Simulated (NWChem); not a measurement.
Molecule: C$_{2}$H$_{5}$NOSi; SMILES C1=N[SiH2]CO1

```xyz
10

C      0.9181     1.0532     0.0000
N      1.3356    -0.1496     0.0000
Si    -0.0814    -1.1934     0.0000
C     -1.2979     0.2988     0.0000
O     -0.3865     1.4423     0.0000
H      1.5684     1.9299     0.0000
H     -0.1763    -2.0535     1.2081
H     -0.1763    -2.0535    -1.2081
H     -1.9307     0.3900    -0.8876
H     -1.9307     0.3900     0.8876
```
Atoms are numbered in this order, from 1.

Results from NWChem. The geometry was optimised at B3LYP/6-31G* (spherical d). Level: PBE0/def2-SVP with SMD (1 M gas to 1 M solution), gas-phase geometry. Reactions with the solvent are ignored.

Problem. Order these by “solvation free energy (kcal/mol)”, lowest first: n-hexane; diethyl ether; water.

Solution. diethyl ether (-3.9), water (-2.9), n-hexane (-2.2)
